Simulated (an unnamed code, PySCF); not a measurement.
The pair A = AsH3 (SMILES [AsH3]) (first 4 atoms), B = CH3NO (SMILES NC=O); geometry from B3LYP-D3(BJ)/def2-TZVP.
(charge 0, multiplicity 1):
```
atom    x (Å)    y (Å)    z (Å)
----  -------  -------  -------
As    -0.0239  -0.1165   0.0247
H     -0.0319   1.4013   0.0242
H     -0.1370  -0.2069  -1.4965
H      1.4915  -0.2007   0.0059
N     -0.6242  -0.7353   3.5580
C      0.3404   0.1795   3.8045
O      0.9613   0.7821   2.9543
H     -0.8657  -0.9506   2.6011
H     -1.1027  -1.1993   4.3093
H      0.5176   0.3329   4.8845
```

Correlated levels freeze the cores. Filled d and f shells under p-block atoms count as core. CBS(a, b) extrapolates the correlation energy as X⁻³ and adds the Hartree–Fock energy of set b. MP2 and its Hartree–Fock in aug-cc-pVTZ are density fitted.

Codes used: unnamed code (Gaussian basis) for Hartree–Fock, density functionals and correlated methods; PySCF for the dispersion terms. Values without a source in brackets are computed.

The monomers are drawn apart, rigid, along the line of their centres of mass. Counterpoise-corrected interaction energies (kcal/mol):

| level | R = 4.574 Å | R = 5.708 Å |
|---|---|---|
| PBE/def2-TZVPPD | -1.1697 | -0.3868 |
| PBE-D3(BJ)/def2-TZVPPD | -1.6427 | -0.5276 |
| wB97M-V/def2-TZVPPD | -1.4544 | -0.4888 |
| MP2/CBS(aug-cc-pVDZ, aug-cc-pVTZ) + ΔCCSD(T)/aug-cc-pVDZ | -1.4858 | -0.4945 |

Task: R is the distance of the centres of mass. Find the local exponent m of E ∝ R⁻ᵐ between the two points.

Result: 
m = ln(E₁/E₂)/ln(R₂/R₁): PBE/def2-TZVPPD 5.0; PBE-D3(BJ)/def2-TZVPPD 5.1; wB97M-V/def2-TZVPPD 4.9; MP2/CBS(aug-cc-pVDZ, aug-cc-pVTZ) + ΔCCSD(T)/aug-cc-pVDZ 5.0. For scale, two fixed dipoles give m = 3, dipole and quadrupole 4, quadrupoles 5, and dispersion or dipole-induced dipole 6 at long range; at these distances several terms mix, and what is left of overlap and damping shifts m, so it need not match one of them.

The unnamed code is a first-principles code.
